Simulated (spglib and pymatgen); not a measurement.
Space group Pnma (No. 62); a = 11.6971 Å, b = 3.7995 Å, c = 13.7271 Å, α = 90.00°, β = 90.00°, γ = 90.00°

| atom | site | symmetry | x | y | z |
|---|---|---|---|---|---|
| Sr | 4c | .m. | 0.2391 | 0.2500 | 0.6665 |
| Sc | 4c | .m. | 0.0600 | 0.2500 | 0.8906 |
| Sc | 4c | .m. | 0.0808 | 0.2500 | 0.4015 |
| S | 4c | .m. | 0.0863 | 0.2500 | 0.0749 |
| S | 4c | .m. | 0.0277 | 0.7500 | 0.2844 |
| S | 4c | .m. | 0.3774 | 0.2500 | 0.0267 |
| S | 4c | .m. | 0.2963 | 0.2500 | 0.3399 |

Primitive lattice vectors (Å):
```
11.6971   0.0000   0.0000
 0.0000   3.7995   0.0000
 0.0000   0.0000  13.7271
```

Question: Compute the reciprocal basis b1, b2, b3 (a_i·b_j = 2π δ_ij).

Answer: rows in 1/Å:
```
0.5372  0.0000  0.0000
0.0000  1.6537  0.0000
0.0000  0.0000  0.4577
```

Zone volume 0.4066 Å⁻³.

Question: Reduce the Γ-centred 4×12×4 Monkhorst–Pack mesh by symmetry and time reversal: how many points are left?

Answer: 63 of 192.

Coordinates from mp-17678 of the Materials Project (computed, not measured). By spglib and pymatgen, symprec 0.01 Å.
